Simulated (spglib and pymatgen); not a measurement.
Space group P6₃/mcm (No. 193); a = 7.9534 Å, b = 7.9534 Å, c = 5.6617 Å, α = 90.00°, β = 90.00°, γ = 120.00°

```json
[
 {"atom": "Hf", "site": "4d", "symmetry": "3.2", "x": "0.3333", "y": "0.6667", "z": "0.0000"},
 {"atom": "Hf", "site": "6g", "symmetry": "m2m", "x": "0.2420", "y": "0.2420", "z": "0.7500"},
 {"atom": "Ga", "site": "6g", "symmetry": "m2m", "x": "0.3928", "y": "0.3928", "z": "0.2500"}
]
```

Task: Decompose the zone-centre vibrations into irreducible representations and say which are IR or Raman active.

Result: Point group 6/mmm, 16 atoms in the primitive cell, 48 modes. Γ = 2A1g + 3A2g + B1g + 2B2g + 3E1g + 5E2g + 3A2u + 3B1u + 2B2u + 5E1u + 3E2u. Acoustic: A2u + E1u. IR active: 2A2u + 4E1u. Raman active: 2A1g + 3E1g + 5E2g. Silent: 3A2g + B1g + 2B2g + 3B1u + 2B2u + 3E2u. (Labels as in phonopy's character tables, standard setting.)

Structure: Materials Project mp-22337, relaxed with DFT. By spglib and pymatgen, symprec 0.01 Å.
